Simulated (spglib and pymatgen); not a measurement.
CeSiPt in I4₁md

```cif
data_Ce4Pt4Si4
_chemical_formula_sum 'Ce4 Si4 Pt4'
_space_group_name_H-M_alt 'I41md'
_space_group_IT_number 109
_space_group_name_Hall 'I 4bw -2'
_cell_length_a 4.17498
_cell_length_b 4.17498
_cell_length_c 14.58711
_cell_angle_alpha 90.000
_cell_angle_beta 90.000
_cell_angle_gamma 90.000
loop_
_atom_site_label
_atom_site_type_symbol
_atom_site_symmetry_multiplicity
_atom_site_Wyckoff_symbol
_atom_site_fract_x
_atom_site_fract_y
_atom_site_fract_z
_atom_site_occupancy
Ce1 Ce 4 a 0.00000 0.00000 0.25085 1
Si1 Si 4 a 0.00000 0.00000 0.83109 1
Pt1 Pt 4 a 0.00000 0.00000 0.66415 1
```

Problem. Describe the stacking of atomic layers parallel to (100) and the surface mesh of an ideal cut.

Solution. Surface mesh 4.175 Å × 14.587 Å, angle 90.0°, area 60.90 Å². The stacking repeats (up to a lateral shift) every 2.087 Å. Layers (atoms within 0.1 Å grouped), per mesh:

```tsv
layer	height (Å)	atoms	gap to next (Å)
1	0.00	Ce2 Pt2 Si2	2.09
```

Structure: Materials Project mp-1072580, relaxed with DFT. By spglib and pymatgen, symprec 0.01 Å.
